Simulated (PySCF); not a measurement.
C$_{9}$H$_{7}$NSSi, SMILES `c1sc2c([SiH3])cc(C#N)cc2c1`, neutral singlet in the gas phase. 

Cartesian coordinates (Å):
SMILES: N#Cc1cc([SiH3])c2sccc2c1
```xyz
19

N     -3.0521    -3.3814    -0.4005
C     -2.2361    -2.5431    -0.2980
C     -1.2436    -1.5153    -0.1727
C     -1.6513    -0.1514    -0.1005
C     -0.7197     0.8896     0.0223
Si    -1.2856     2.6916     0.1163
C      0.6461     0.5203     0.0712
S      2.0100     1.6080     0.2212
C      3.1344     0.2723     0.1895
C      2.5205    -0.9486     0.0718
C      1.0855    -0.8400     0.0010
C      0.1192    -1.8585    -0.1222
H     -2.7270     0.0743    -0.1435
H     -0.8231     3.3122     1.4064
H     -0.6909     3.4801    -1.0186
H     -2.7845     2.7241     0.0368
H      4.2092     0.4809     0.2625
H      3.0647    -1.9019     0.0355
H      0.4242    -2.9132    -0.1786
```
Charge 0, spin multiplicity 1.

All levels are single points at this geometry (PBE-D3(BJ)/def2-SVP); Pople sets use spherical d functions. Orbital energies aren't observables, and empty levels follow the basis.

B3LYP/6-311+G** in PySCF gives HOMO (eV) = -6.85.

Question: Estimate the HOMO (eV) from each of these levels: PBE-D3(BJ)/def2-TZVP in PySCF; B3LYP/6-31G* in PySCF; PBE/6-31G* in PySCF; SVWN5/6-31G* in PySCF; HF/6-31G* in PySCF.

Answer: 
| level | HOMO (eV) |
|---|---|
| PBE-D3(BJ)/def2-TZVP in PySCF | -6.11 |
| B3LYP/6-31G* in PySCF | -6.57 |
| PBE/6-31G* in PySCF | -5.86 |
| SVWN5/6-31G* in PySCF | -6.02 |
| HF/6-31G* in PySCF | -8.70 |
